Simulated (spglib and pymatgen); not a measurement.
## Tb₃Ga₈Rh₃ in Immm

```cif
data_Ga16Rh6Tb6
_chemical_formula_sum 'Tb6 Ga16 Rh6'
_space_group_name_H-M_alt 'Immm'
_space_group_IT_number 71
_space_group_name_Hall '-I 2 2'
_cell_length_a 4.23664
_cell_length_b 9.89460
_cell_length_c 12.34684
_cell_angle_alpha 90.000
_cell_angle_beta 90.000
_cell_angle_gamma 90.000
loop_
_atom_site_label
_atom_site_type_symbol
_atom_site_symmetry_multiplicity
_atom_site_Wyckoff_symbol
_atom_site_fract_x
_atom_site_fract_y
_atom_site_fract_z
_atom_site_occupancy
Tb1 Tb 2 c 0.00000 0.00000 0.50000 1
Tb2 Tb 4 i 0.00000 0.00000 0.17274 1
Ga1 Ga 8 l 0.00000 0.28360 0.37668 1
Ga2 Ga 8 l 0.00000 0.36999 0.16681 1
Rh1 Rh 2 b 0.50000 0.00000 0.00000 1
Rh2 Rh 4 g 0.00000 0.21773 0.00000 1
```

**Question.** What layers does a cut along (110) meet, and what is the surface unit cell?

**Answer.** Surface mesh 8.190 Å × 8.190 Å, angle 97.8°, area 66.45 Å². The stacking repeats (up to a lateral shift) every 3.895 Å. Layers (atoms within 0.1 Å grouped), per mesh:

| layer | height (Å) | atoms | gap to next (Å) |
|---|---|---|---|
| 1 | 0.00 | Rh | 0.26 |
| 2 | 0.26 | Ga2 | 0.34 |
| 3 | 0.59 | Ga2 | 0.51 |
| 4 | 1.10 | Rh | 0.51 |
| 5 | 1.61 | Ga2 | 0.34 |
| 6 | 1.94 | Ga2 | 0.26 |
| 7 | 2.20 | Rh | 0.85 |
| 8 | 3.05 | Tb3 | 0.85 |

Coordinates from mp-1104593 of the Materials Project (computed, not measured). Analysis: spglib and pymatgen, 0.01 Å.
